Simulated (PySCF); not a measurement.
Gas-phase reaction: 2 GeCl4 ⇌ 2 GeCl3 + Cl2

Energies from PySCF, thermal terms from the rigid-rotor harmonic-oscillator model, ideal gas at 1 bar. † marks an energy on the PBE0/def2-TZVP geometry and frequencies; other levels use their own. MP2 and CCSD(T) freeze the core. 6-31G* has spherical d functions here. Open shells (unrestricted): GeCl3 (multiplicity 2); the rest are closed-shell singlets. B3LYP is the form with VWN-RPA correlation. Ge: all electrons, no relativistic terms. GeCl3: computed as isolated molecules; such fragments, hydroxides, amides, oligomers or adducts are transient or little studied in the gas. MP2 isn't extrapolated to the basis-set limit; its ΔH°(298 K) is 583.5 kJ in def2-SVP and 573.2 kJ in def2-TZVPP. CCSD(T) isn't extrapolated to the basis-set limit. The harmonic model lacks anharmonicity and excited electronic states, which grow with temperature; levels with a mode under 35 cm⁻¹ are left out.

ΔH° and ΔS° at 298 K: B3LYP/6-31G* 460 kJ, 200 J/K; CCSD(T)/def2-SVP† 552 kJ, 197 J/K; HF/6-31G* 479 kJ, 199 J/K; HF/def2-TZVP† 483 kJ, 197 J/K; MP2/def2-TZVPP† 573 kJ, 197 J/K; PBE/def2-TZVP† 455 kJ, 197 J/K.

Question: With the heat capacities included, give log10 K (1 bar) at 600, 1200, 1600, 1800, 2000 K from B3LYP/6-31G*, CCSD(T)/def2-SVP†, HF/6-31G*, HF/def2-TZVP†, MP2/def2-TZVPP†, PBE/def2-TZVP†.

Answer: 
```json
[
 {"T (K)": "600", "B3LYP/6-31G*": "-29.7", "CCSD(T)/def2-SVP†": "-37.9", "HF/6-31G*": "-31.5", "HF/def2-TZVP†": "-31.8", "MP2/def2-TZVPP†": "-39.7", "PBE/def2-TZVP†": "-29.5"},
 {"T (K)": "1200", "B3LYP/6-31G*": "-9.9", "CCSD(T)/def2-SVP†": "-14.1", "HF/6-31G*": "-10.8", "HF/def2-TZVP†": "-11.1", "MP2/def2-TZVPP†": "-15.0", "PBE/def2-TZVP†": "-9.9"},
 {"T (K)": "1600", "B3LYP/6-31G*": "-5.1", "CCSD(T)/def2-SVP†": "-8.2", "HF/6-31G*": "-5.8", "HF/def2-TZVP†": "-5.9", "MP2/def2-TZVPP†": "-8.9", "PBE/def2-TZVP†": "-5.1"},
 {"T (K)": "1800", "B3LYP/6-31G*": "-3.4", "CCSD(T)/def2-SVP†": "-6.3", "HF/6-31G*": "-4.1", "HF/def2-TZVP†": "-4.3", "MP2/def2-TZVPP†": "-6.9", "PBE/def2-TZVP†": "-3.5"},
 {"T (K)": "2000", "B3LYP/6-31G*": "-2.2", "CCSD(T)/def2-SVP†": "-4.7", "HF/6-31G*": "-2.7", "HF/def2-TZVP†": "-2.9", "MP2/def2-TZVPP†": "-5.3", "PBE/def2-TZVP†": "-2.2"}
]
```
